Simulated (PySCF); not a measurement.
Gas-phase reaction: 3 GeH2F2 + 2 HF ⇌ Ge3H8 + 4 F2

Energies from PySCF, thermal terms from the rigid-rotor harmonic-oscillator model, ideal gas at 1 bar. † marks an energy on the PBE0/def2-TZVP geometry and frequencies; other levels use their own. CCSD(T) freezes the core. All species are closed-shell singlets. Ge: all electrons, no relativistic terms. GeH2F2: computed as isolated molecules; such fragments, hydroxides, amides, oligomers or adducts are transient or little studied in the gas. CCSD(T) isn't extrapolated to the basis-set limit. The harmonic model lacks anharmonicity and excited electronic states, which grow with temperature; levels with a mode under 35 cm⁻¹ are left out. Internal rotation in Ge3H8 is treated as a harmonic vibration of one conformer, which makes the entropy rough.

ΔH° and ΔS° at 298 K: CCSD(T)/def2-SVP† 2349 kJ, 15 J/K; PBE/def2-SVP 2187 kJ, 17 J/K; PBE/def2-TZVP† 2264 kJ, 15 J/K; PBE0/def2-QZVP† 2411 kJ, 15 J/K.

Question: With the heat capacities included, give log10 K (1 bar) at 500, 800, 1200, 1400, 1800 K from CCSD(T)/def2-SVP†, PBE/def2-SVP, PBE/def2-TZVP†, PBE0/def2-QZVP†.

Answer: 
```json
[
 {"T (K)": "500", "CCSD(T)/def2-SVP†": "-244.5", "PBE/def2-SVP": "-227.6", "PBE/def2-TZVP†": "-235.7", "PBE0/def2-QZVP†": "-251.0"},
 {"T (K)": "800", "CCSD(T)/def2-SVP†": "-152.4", "PBE/def2-SVP": "-141.8", "PBE/def2-TZVP†": "-146.9", "PBE0/def2-QZVP†": "-156.5"},
 {"T (K)": "1200", "CCSD(T)/def2-SVP†": "-101.2", "PBE/def2-SVP": "-94.0", "PBE/def2-TZVP†": "-97.5", "PBE0/def2-QZVP†": "-103.9"},
 {"T (K)": "1400", "CCSD(T)/def2-SVP†": "-86.5", "PBE/def2-SVP": "-80.3", "PBE/def2-TZVP†": "-83.4", "PBE0/def2-QZVP†": "-88.9"},
 {"T (K)": "1800", "CCSD(T)/def2-SVP†": "-66.9", "PBE/def2-SVP": "-62.1", "PBE/def2-TZVP†": "-64.5", "PBE0/def2-QZVP†": "-68.8"}
]
```
